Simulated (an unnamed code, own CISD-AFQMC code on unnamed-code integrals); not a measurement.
HAlClO, SMILES `[OH][Al-][Cl]` (excited triplet; H–O–Al–Cl torsion 95°) (charge -1, multiplicity 3). This triplet is an excited state, 1.94 eV above the relaxed singlet at the level composite: frozen-core CCSD(T) with HF/aug-cc-pVQZ and the correlation energy extrapolated as X^-3 from aug-cc-pVTZ and aug-cc-pVQZ, plus CCSDT(Q) minus CCSD(T) in aug-cc-pVDZ // PBE0-D3(BJ)/def2-TZVPD (unnamed code).

Cartesian coordinates (Å):
SMILES: [OH][Al-][Cl]
```xyz
4

O     -1.0923     0.0509     0.3940
Al     0.3825     0.7878    -0.2373
Cl     2.2426    -0.3750     0.1255
H     -1.5328    -0.4636    -0.2822
```
Charge -1, spin multiplicity 3.

Frozen-core energies in aug-cc-pVDZ from the unnamed code at a geometry from PBE0-D3(BJ)/def2-TZVPD; the HF reference has <S^2> = 2.00 and the T1 diagnostic is 0.018.

```tsv
level	energy (Ha)
HF	-776.97725
MP2	-777.37961
CCSD	-777.39859
```

Task: Estimate the energies of CCSD(T), CCSDT, phaseless AFQMC, CISD trial (own CISD-AFQMC code on the unnamed code integrals; ±0.38 mHa) and CCSDT(Q), and give each level's difference from CCSDT(Q).

Result: 
```
level                                                                             energy (Ha)  difference from CCSDT(Q) (mHa)
--------------------------------------------------------------------------------  -----------  ------------------------------
MP2                                                                                -777.37961                           33.50
CCSD                                                                               -777.39859                           14.51
CCSD(T)                                                                            -777.41114                            1.96
CCSDT                                                                              -777.41201                            1.09
phaseless AFQMC, CISD trial (own CISD-AFQMC code on the unnamed code integrals; ±0.38 mHa)   -777.41301                            0.10
CCSDT(Q)                                                                           -777.41310                            0.00
```
